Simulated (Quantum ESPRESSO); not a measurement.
## Quadrupole interaction in Cs2NaGaBr6

```
Cs2GaNaBr6
1.0
    0.00000     5.57528     5.57528
    5.57528     0.00000     5.57528
    5.57528     5.57528     0.00000
Cs Na Ga Br
2 1 1 6
Direct
  0.75000   0.75000   0.75000
  0.25000   0.25000   0.25000
  0.50000   0.50000   0.50000
  0.00000   0.00000   0.00000
  0.76804   0.23196   0.23196
  0.23196   0.76804   0.76804
  0.23196   0.76804   0.23196
  0.76804   0.23196   0.76804
  0.23196   0.23196   0.76804
  0.76804   0.76804   0.23196
```
The cell comes from the Materials Project (a computed structure). It is Cs2NaGaBr6 in Fm-3m; whether this form has been observed was not checked. Stability against distortions was not tested.

Computed: field gradients by a PBE PAW density (pw.x of a modified build of Quantum ESPRESSO, JTH datasets) with the all-electron reconstruction of Petrilli and co-workers, 30 Ha, k-mesh 4×4×4 through Γ.

| site | site symmetry | Vzz (10²¹ V/m²) | η_Q | ∣C_Q∣ (MHz) |
|---|---|---|---|---|
| Cs (atoms 1, 2) | -43m | 0 | – | 0 (¹³³Cs) |
| Na (atom 3) | m-3m | 0 | – | 0 (²³Na) |
| Ga (atom 4) | m-3m | 0 | – | 0 (⁶⁹Ga) |
| Br (atoms 5, 6, 7, 8, 9, 10) | 4mm | 31.30 | 0.00 | 237 (⁷⁹Br) |

Quadrupole moments taken as inputs (sizes, barn, from the tables of PySCF and pymatgen): ¹³³Cs 0.00343, ²³Na 0.104, ⁶⁹Ga 0.171, ⁷⁹Br 0.313.

Principal values are ordered |Vxx| ≤ |Vyy| ≤ |Vzz|, η = (Vxx − Vyy)/Vzz, and C_Q = eQVzz/h is given by its size. Cores are frozen. Against all-electron runs on small test molecules, this scheme's |Vzz| missed by −5 % on Br.
